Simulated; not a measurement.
## KScS2 (R-3m): how ε∞ follows the gap

The empty bands of KScS2 (R-3m) are shifted up rigidly by Δ, and ε∞ along x is computed for each shift. x, y and z are the Cartesian axes of the input cell.

Cell: a, b, c = 7.567, 7.567, 7.567 Å (primitive vectors), 4 atoms.

Method: PBE, independent particles, k-mesh 8×8×8 with interpolation inside its cells, Gaussian parameter 0.1 eV.

Launch of the response step: `dft run input.yaml --threads 4 --pin off --max-ram 8192MiB --backend cpu --events-out ev --progress --plain --runs-dir out`. The series took 6.8 min in all, on 4 threads of Intel(R) Xeon(R) Processor @ 2.50GHz (Skylake/Cascade Lake), on a shared host.

| Δ (eV) | ε∞ along x |
| --- | --- |
| 0.00 | ? |
| 0.40 | 6.293 |
| 0.80 | 5.919 |
| 1.20 | 5.601 |
| 1.60 | 5.327 |
| 2.00 | 5.087 |

With one effective transition at E₀ and fixed dipole strength, ε∞ − 1 = A/(E₀ + Δ), so 1/(ε∞ − 1) is linear in Δ.

Working, on the rows shown:

| x = Δ (eV) | y = 1/(ε∞ − 1) |
| --- | --- |
| 0.4 | 0.188929 |
| 0.8 | 0.203293 |
| 1.2 | 0.217344 |
| 1.6 | 0.231107 |
| 2 | 0.244678 |

Means: x̄ = 1.2, ȳ = 0.21707. Σ(x − x̄)(y − ȳ) = 0.05573, Σ(x − x̄)² = 1.6. Slope = 0.05573 / 1.6 = 0.03483; intercept = ȳ − slope · x̄ = 0.17528. Turned back into ε∞ along x, the line misses the rows shown by at most 0.0078.

Q: Fill in the last column of the withheld row.

A: At x = 0 the line gives y = 0.17528, that is 6.705. The run gave 6.743, so the extrapolation is off by 0.038, 2 % of the range in the table.

Refitted with all rows, the slope is 0.03524 and the intercept 0.17467. These give E₀ = intercept/slope = 5.0 eV, far above the least direct gap of 2.47 eV: most of the screening comes from transitions well over the edge. Over the first step ε∞ falls by 17 % per eV. Excitons are left out and so are local fields; PBE gaps are as a rule too small.
